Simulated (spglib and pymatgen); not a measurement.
# Ta7Co6 in R-3m

```cif
data_Co18Ta21
_chemical_formula_sum 'Ta21 Co18'
_space_group_name_H-M_alt 'R-3m :H'
_space_group_IT_number 166
_space_group_name_Hall '-R 3 2"'
_cell_length_a 4.95216
_cell_length_b 4.95216
_cell_length_c 26.17492
_cell_angle_alpha 90.000
_cell_angle_beta 90.000
_cell_angle_gamma 120.000
loop_
_atom_site_label
_atom_site_type_symbol
_atom_site_symmetry_multiplicity
_atom_site_Wyckoff_symbol
_atom_site_fract_x
_atom_site_fract_y
_atom_site_fract_z
_atom_site_occupancy
Ta1 Ta 3 a 0.00000 0.00000 0.00000 1
Ta2 Ta 6 c 0.00000 0.00000 0.16683 1
Ta3 Ta 6 c 0.00000 0.00000 0.34570 1
Ta4 Ta 6 c 0.00000 0.00000 0.45086 1
Co1 Co 18 h 0.34112 0.17056 0.07757 1
```

Do the factor-group analysis of the Γ-point phonons.

Point group -3m, 13 atoms in the primitive cell, 39 modes. Γ = 5A1g + A2g + 6Eg + A1u + 6A2u + 7Eu. Acoustic: A2u + Eu. IR active: 5A2u + 6Eu. Raman active: 5A1g + 6Eg. Silent: A2g + A1u. (Labels as in phonopy's character tables, standard setting.)

Coordinates from mp-1104548 of the Materials Project (computed, not measured). Analysis: spglib and pymatgen, 0.01 Å.
